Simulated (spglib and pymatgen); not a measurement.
Simulated powder pattern, Cu Kα1, λ = 1.54056 Å (kinematic, ideal powder, no thermal factors, no anomalous dispersion; the 14 strongest lines at most, above 1 %, up to 2θ = 90°):

| 2θ (°) | I/Imax (%) |
|---|---|
| 28.87 | 29 |
| 35.07 | 40 |
| 36.29 | 24 |
| 40.72 | 60 |
| 41.00 | 100 |
| 41.80 | 14 |
| 41.84 | 32 |
| 42.08 | 19 |
| 46.04 | 27 |
| 59.80 | 16 |
| 66.94 | 16 |
| 74.11 | 18 |
| 75.83 | 20 |
| 88.92 | 13 |

Q: Pick the candidate that matches the pattern.
A) ZnS, P3m1 (No. 156), a = b = 3.8085 Å, c = 31.1364 Å, α = β = 90.00°, γ = 120.00°
B) Dy2Zn17, R-3m, hexagonal axes (No. 166), a = b = 8.8566 Å, c = 12.9434 Å, α = β = 90.00°, γ = 120.00°
C) ZnS, P6₃mc (No. 186), a = b = 3.8073 Å, c = 31.1424 Å, α = β = 90.00°, γ = 120.00°
D) ZnS, P3m1 (No. 156), a = b = 3.8077 Å, c = 43.5985 Å, α = β = 90.00°, γ = 120.00°

A: B, Dy2Zn17, R-3m, hexagonal axes (No. 166), a = b = 8.8566 Å, c = 12.9434 Å, α = β = 90.00°, γ = 120.00°

Other candidates: ZnS, DFT-relaxed, Materials Project mp-556161; ZnS, DFT-relaxed, Materials Project mp-561258; ZnS, DFT-relaxed, Materials Project mp-557308.

Structure: Materials Project mp-30964, relaxed with DFT. By spglib and pymatgen, symprec 0.01 Å.
